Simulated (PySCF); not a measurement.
C₂H₆As, doublet, at a GFN2-xTB geometry; B3LYP/3-21G run with PySCF.

Input for PySCF:
```python
from pyscf import gto, scf, dft

mol = gto.M(
    atom='''
C     1.43165747   -0.26662666    0.83562543
As    0.01549836    0.11970649   -0.48591476
C    -1.48306720   -0.13045273    0.77620648
H     1.31454001   -1.27079246    1.24207516
H     2.41716250   -0.19510628    0.38106464
H     1.38575203    0.43815420    1.66535037
H    -1.47667013   -1.14038904    1.18517416
H    -2.43831371    0.03173823    0.28208196
H    -1.40545812    0.56855762    1.60844936
''',
    basis='3-21g',
    spin=1,
    verbose=4,
)

mf = dft.UKS(mol)
mf.xc = 'b3lyp'
mf.kernel()
mf.analyze()
```

The log (banner, timings and long lists left out):

```
PySCF version 2.14.0

[INPUT] verbose = 4
[INPUT] num. atoms = 9
[INPUT] num. electrons = 51
[INPUT] charge = 0
[INPUT] spin (= nelec alpha-beta = 2S) = 1
[INPUT] symmetry False subgroup None
[INPUT] Mole.unit = angstrom
[INPUT] Symbol           X                Y                Z      unit          X                Y                Z       unit  Magmom
[INPUT]  1 C      1.431657470000  -0.266626660000   0.835625430000 AA    2.705440522488  -0.503851364908   1.579103205422 Bohr   0.0
[INPUT]  2 As     0.015498360000   0.119706490000  -0.485914760000 AA    0.029287655780   0.226212481433  -0.918245816284 Bohr   0.0
[INPUT]  3 C     -1.483067200000  -0.130452730000   0.776206480000 AA   -2.802590832326  -0.246519931902   1.466817663313 Bohr   0.0
[INPUT]  4 H      1.314540010000  -1.270792460000   1.242075160000 AA    2.484120598683  -2.401449710562   2.347181878525 Bohr   0.0
[INPUT]  5 H      2.417162500000  -0.195106280000   0.381064640000 AA    4.567775123569  -0.368697434383   0.720107805356 Bohr   0.0
[INPUT]  6 H      1.385752030000   0.438154200000   1.665350370000 AA    2.618691813260   0.827991438328   3.147056100743 Bohr   0.0
[INPUT]  7 H     -1.476670130000  -1.140389040000   1.185174160000 AA   -2.790502122026  -2.155022961056   2.239654572311 Bohr   0.0
[INPUT]  8 H     -2.438313710000   0.031738230000   0.282081960000 AA   -4.607745117672   0.059976562378   0.533057649081 Bohr   0.0
[INPUT]  9 H     -1.405458120000   0.568557620000   1.608449360000 AA   -2.655930926346   1.074418187835   3.039528775632 Bohr   0.0

nuclear repulsion = 179.767902601448
number of shells = 32
number of NR pGTOs = 102
number of NR cGTOs = 52
basis = 3-21g
ecp = {}

******** <class 'pyscf.dft.uks.UKS'> ********
method = UKS
initial guess = minao
damping factor = 0
level_shift factor = 0
DIIS = <class 'pyscf.scf.diis.CDIIS'>
diis_start_cycle = 1
diis_space = 8
diis_damp = 0
SCF conv_tol = 1e-09
SCF conv_tol_grad = None
SCF max_cycles = 50
direct_scf = True
direct_scf_tol = 1e-13
number electrons alpha = 26  beta = 25
XC library pyscf.dft.libxc version 7.1.2
    S. Lehtola, C. Steigemann, M. J. T. Oliveira, and M. A. L. Marques,  SoftwareX 7, 1–5 (2018)
XC functionals = b3lyp
    P. J. Stephens, F. J. Devlin, C. F. Chabalowski, and M. J. Frisch,  J. Phys. Chem. 98, 11623 (1994)
radial grids:
    Treutler-Ahlrichs [JCP 102, 346 (1995); DOI:10.1063/1.469408] (M4) radial grids

becke partition: Becke, JCP 88, 2547 (1988); DOI:10.1063/1.454033
pruning grids: <function nwchem_prune>
grids dens level: 3
symmetrized grids: False
atomic radii adjust function: <function treutler_atomic_radii_adjust>
small_rho_cutoff = 0
Set gradient conv threshold to 3.16228e-05
tot grids = 107512
init E= -2302.39892489841

cycle= 1 E= -2304.50575152645  delta_E= -2.11  |g|= 0.251  |ddm|= 1.95
cycle= 2 E= -2304.49919425346  delta_E= 0.00656  |g|= 0.275  |ddm|= 0.551
cycle= 3 E= -2304.53914077009  delta_E= -0.0399  |g|= 0.0302  |ddm|= 0.299
cycle= 4 E= -2304.53977535951  delta_E= -0.000635  |g|= 0.00368  |ddm|= 0.0601
cycle= 5 E= -2304.53978961781  delta_E= -1.43e-05  |g|= 0.000594  |ddm|= 0.00783
cycle= 6 E= -2304.5397903039  delta_E= -6.86e-07  |g|= 0.000192  |ddm|= 0.00186
cycle= 7 E= -2304.53979038778  delta_E= -8.39e-08  |g|= 4.63e-05  |ddm|= 0.000866
cycle= 8 E= -2304.53979039111  delta_E= -3.33e-09  |g|= 9.73e-06  |ddm|= 0.000181
cycle= 9 E= -2304.53979039128  delta_E= -1.68e-10  |g|= 1.88e-06  |ddm|= 3.55e-05
Extra cycle  E= -2304.53979039129  delta_E= -7.28e-12  |g|= 9.5e-07  |ddm|= 5.24e-06
converged SCF energy = -2304.53979039129  <S^2> = 0.75166208  2S+1 = 2.0016614
**** SCF Summaries ****
Total Energy =                       -2304.539790391285351
Nuclear Repulsion Energy =             179.767902601448498
One-electron Energy =                -3568.935479830551230
Two-electron Energy =                 1084.627786837817439
Two-electron Coulomb Energy =         1180.954755236605024
DFT Exchange-Correlation Energy =      -96.326968398787670
**** MO energy ****
                             alpha | beta                alpha | beta
MO #1   energy= -422.665952506432  | -422.664249051503  occ= 1 | 1
MO #2   energy= -53.4704637263479  | -53.4693892131884  occ= 1 | 1
MO #3   energy= -47.6136822513355  | -47.6118902767851  occ= 1 | 1
MO #4   energy= -47.6127294189382  | -47.6108396156174  occ= 1 | 1
MO #5   energy= -47.6116342881861  | -47.6097742003708  occ= 1 | 1
MO #6   energy= -10.1132282478583  | -10.1135856124318  occ= 1 | 1
MO #7   energy= -10.1131036957982  | -10.1134607570925  occ= 1 | 1
MO #8   energy= -6.89610214111473  | -6.89336448324927  occ= 1 | 1
MO #9   energy= -4.9216380854322   | -4.91914378994124  occ= 1 | 1
MO #10  energy= -4.92059637274185  | -4.91490065698545  occ= 1 | 1
MO #11  energy= -4.91627580310353  | -4.91480328516409  occ= 1 | 1
MO #12  energy= -1.49624480283433  | -1.49445376010673  occ= 1 | 1
MO #13  energy= -1.49533073014582  | -1.49269463974406  occ= 1 | 1
MO #14  energy= -1.49388699145364  | -1.49034232115999  occ= 1 | 1
MO #15  energy= -1.49032646408134  | -1.48823253586426  occ= 1 | 1
MO #16  energy= -1.49004400948383  | -1.48682858151537  occ= 1 | 1
MO #17  energy= -0.731909750856981 | -0.726072424791285 occ= 1 | 1
MO #18  energy= -0.684540878422095 | -0.683709835203296 occ= 1 | 1
MO #19  energy= -0.537758441455218 | -0.515850675923391 occ= 1 | 1
MO #20  energy= -0.420878633831512 | -0.417837743190492 occ= 1 | 1
MO #21  energy= -0.418609726481395 | -0.414272872659064 occ= 1 | 1
MO #22  energy= -0.398942221147393 | -0.397445906838578 occ= 1 | 1
MO #23  energy= -0.397632585643648 | -0.394110683479951 occ= 1 | 1
MO #24  energy= -0.316919978733355 | -0.313855294230891 occ= 1 | 1
MO #25  energy= -0.259288772145416 | -0.247999661052636 occ= 1 | 1
MO #26  energy= -0.192464658400044 | -0.0859892569042506 occ= 1 | 0
MO #27  energy= 0.0504449896302257 | 0.0585924177331925 occ= 0 | 0
MO #28  energy= 0.0950148528872714 | 0.10560524381597   occ= 0 | 0
MO #29  energy= 0.137961333543155  | 0.142383640959888  occ= 0 | 0
MO #30  energy= 0.160073802406806  | 0.160294421416314  occ= 0 | 0
MO #31  energy= 0.167590947434467  | 0.170031085757348  occ= 0 | 0
MO #32  energy= 0.192925552797423  | 0.19339572790006   occ= 0 | 0
MO #33  energy= 0.196722050514426  | 0.199239653654614  occ= 0 | 0
MO #34  energy= 0.206249152483442  | 0.206935571909034  occ= 0 | 0

To work with the spin densities directly, `use mulliken_meta_spin()` only printing them here.

 ** Mulliken spin pop alpha/beta on meta-lowdin orthogonal AOs **
 ** Mulliken Spin Density (per AO)  **
spin_pop of  0 C 1s        0.00000
spin_pop of  0 C 2s       -0.00422
spin_pop of  0 C 3s       -0.00002
spin_pop of  0 C 2px      -0.00933
spin_pop of  0 C 2py      -0.00316
spin_pop of  0 C 2pz      -0.00984
spin_pop of  0 C 3px       0.00016
spin_pop of  0 C 3py       0.00019
spin_pop of  0 C 3pz       0.00007
spin_pop of  1 As 1s        0.00000
spin_pop of  1 As 2s        0.00000
spin_pop of  1 As 3s        0.00001
spin_pop of  1 As 4s        0.01290
spin_pop of  1 As 5s        0.00063
spin_pop of  1 As 2px       0.00000
spin_pop of  1 As 2py       0.00000
spin_pop of  1 As 2pz       0.00000
spin_pop of  1 As 3px       0.00000
spin_pop of  1 As 3py       0.00015
spin_pop of  1 As 3pz       0.00001
spin_pop of  1 As 4px       0.02345
spin_pop of  1 As 4py       0.88376
spin_pop of  1 As 4pz       0.05812
spin_pop of  1 As 5px       0.00001
spin_pop of  1 As 5py       0.00021
spin_pop of  1 As 5pz       0.00021
spin_pop of  1 As 3dxy     -0.00002
spin_pop of  1 As 3dyz     -0.00003
spin_pop of  1 As 3dz^2    -0.00002
spin_pop of  1 As 3dxz     -0.00008
spin_pop of  1 As 3dx2-y2   -0.00009
spin_pop of  2 C 1s        0.00000
spin_pop of  2 C 2s       -0.00422
spin_pop of  2 C 3s       -0.00002
spin_pop of  2 C 2px      -0.01029
spin_pop of  2 C 2py      -0.00281
spin_pop of  2 C 2pz      -0.00923
spin_pop of  2 C 3px       0.00017
spin_pop of  2 C 3py       0.00019
spin_pop of  2 C 3pz       0.00007
spin_pop of  3 H 1s        0.01777
spin_pop of  3 H 2s        0.00017
spin_pop of  4 H 1s        0.00065
spin_pop of  4 H 2s        0.00001
spin_pop of  5 H 1s        0.01777
spin_pop of  5 H 2s        0.00017
spin_pop of  6 H 1s        0.01777
spin_pop of  6 H 2s        0.00017
spin_pop of  7 H 1s        0.00065
spin_pop of  7 H 2s        0.00001
spin_pop of  8 H 1s        0.01777
spin_pop of  8 H 2s        0.00017
 ** Mulliken Spin Density (per atom)  **
spin density of  0 C =     -0.02614
spin density of  1 As =      0.97920
spin density of  2 C =     -0.02614
spin density of  3 H =      0.01794
spin density of  4 H =      0.00066
spin density of  5 H =      0.01794
spin density of  6 H =      0.01794
spin density of  7 H =      0.00066
spin density of  8 H =      0.01794
 ** Mulliken pop alpha/beta on meta-lowdin orthogonal AOs **
 ** Mulliken pop       alpha | beta **
In total            26.00000 | 25.00000
 ** Mulliken atomic charges   ( Nelec_alpha | Nelec_beta ) **
charge of  0C =     -0.46623  (     3.22004      3.24618 )
charge of  1As =      0.28303  (    16.84808     15.86888 )
charge of  2C =     -0.46622  (     3.22004      3.24618 )
charge of  3H =      0.10737  (     0.45528      0.43734 )
charge of  4H =      0.10996  (     0.44535      0.44469 )
charge of  5H =      0.10738  (     0.45528      0.43734 )
charge of  6H =      0.10737  (     0.45528      0.43734 )
charge of  7H =      0.10996  (     0.44535      0.44469 )
charge of  8H =      0.10738  (     0.45528      0.43734 )
Dipole moment(X, Y, Z, Debye): -0.03447, -0.26636,  1.08124
```
